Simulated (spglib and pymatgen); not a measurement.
Space group P4/mmm (No. 123); a = b = 3.921 Å, c = 9.673 Å, α = β = γ = 90.00°

| atom | site | symmetry | x | y | z |
|---|---|---|---|---|---|
| Tm | 1a | 4/mmm | 0.0000 | 0.0000 | 0.0000 |
| Bi | 2h | 4mm | 0.5000 | 0.5000 | 0.2557 |
| I | 1b | 4/mmm | 0.0000 | 0.0000 | 0.5000 |
| O | 4i | 2mm. | 0.0000 | 0.5000 | 0.1395 |

Q: Expand the sites to the full conventional cell.

A: 8 atoms, in fractional coordinates:

| atom | x | y | z |
|---|---|---|---|
| Tm | 0.0000 | 0.0000 | 0.0000 |
| Bi | 0.5000 | 0.5000 | 0.2557 |
| Bi | 0.5000 | 0.5000 | 0.7443 |
| I | 0.0000 | 0.0000 | 0.5000 |
| O | 0.0000 | 0.5000 | 0.1395 |
| O | 0.0000 | 0.5000 | 0.8605 |
| O | 0.5000 | 0.0000 | 0.1395 |
| O | 0.5000 | 0.0000 | 0.8605 |

Structure: Materials Project mp-552738, relaxed with DFT. Analysis: spglib and pymatgen, 0.01 Å.
